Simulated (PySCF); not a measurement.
Gas-phase reaction: C2HF + C4H10 (n-butane) → C2H5F + C4H6 (butadiene)

Computed with PySCF and rigid-rotor harmonic-oscillator thermochemistry at 1 bar. S°(298 K) at PBE0/def2-TZVP differs from the NASA 1993 table for C4H10 (n-butane) (-9 J/mol/K); whether the harmonic model or the table's entry is off was not settled. † marks an energy on the PBE0/def2-TZVP geometry and frequencies; other levels use their own. MP2 freezes the core. 6-31G* has spherical d functions here. All species are closed-shell singlets. MP2 isn't extrapolated to the basis-set limit; its ΔH°(298 K) is -111.4 kJ in def2-SVP and -127.0 kJ in def2-TZVPP. The harmonic model lacks anharmonicity and excited electronic states, which grow with temperature; levels with a mode under 35 cm⁻¹ are left out. Internal rotation in C4H10 (n-butane), C2H5F, C4H6 (butadiene) is treated as a harmonic vibration of one conformer, which makes the entropy rough.

ΔH° and ΔS° at 298 K: HF/6-31G* -143 kJ, 14 J/K; MP2/def2-SVP† -111 kJ, 11 J/K; PBE/def2-SVP -133 kJ, 10 J/K.

Problem. With the heat capacities included, give log10 K (1 bar) at 500, 600, 800, 1400, 2000 K from HF/6-31G*, MP2/def2-SVP†, PBE/def2-SVP.

Solution. 
| T (K) | HF/6-31G* | MP2/def2-SVP† | PBE/def2-SVP |
|---|---|---|---|
| 500 | 15.7 | 12.1 | 14.4 |
| 600 | 13.1 | 10.2 | 12.0 |
| 800 | 10.0 | 7.7 | 9.1 |
| 1400 | 5.8 | 4.4 | 5.2 |
| 2000 | 4.1 | 3.1 | 3.7 |
